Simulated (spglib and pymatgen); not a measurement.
```cif
data_B8Mn20Si4
_chemical_formula_sum 'Mn20 Si4 B8'
_space_group_name_H-M_alt 'I4/mcm'
_space_group_IT_number 140
_space_group_name_Hall '-I 4 2c'
_cell_length_a 5.55864
_cell_length_b 5.55864
_cell_length_c 10.32943
_cell_angle_alpha 90.000
_cell_angle_beta 90.000
_cell_angle_gamma 90.000
loop_
_atom_site_label
_atom_site_type_symbol
_atom_site_symmetry_multiplicity
_atom_site_Wyckoff_symbol
_atom_site_fract_x
_atom_site_fract_y
_atom_site_fract_z
_atom_site_occupancy
Mn1 Mn 4 c 0.00000 0.00000 0.00000 1
Mn2 Mn 16 l 0.33323 0.16677 0.13710 1
Si1 Si 4 a 0.00000 0.00000 0.25000 1
B1 B 8 h 0.12100 0.37900 0.00000 1
```

**Question.** Describe the stacking of atomic layers parallel to (110) and the surface mesh of an ideal cut.

**Answer.** Surface mesh 6.490 Å × 6.490 Å, angle 105.5°, area 40.60 Å². The stacking repeats (up to a lateral shift) every 3.931 Å. Layers (atoms within 0.1 Å grouped), per mesh:

```csv
layer,height (Å),atoms,gap to next (Å)
1,0.00,B,0.36
2,0.36,Mn2,0.65
3,1.01,Mn2 Si2,0.65
4,1.67,Mn2,0.36
5,2.03,B,0.95
6,2.98,B2 Mn4,0.95
```

Coordinates from mp-1189157 of the Materials Project (computed, not measured). Analysis: spglib and pymatgen, 0.01 Å.
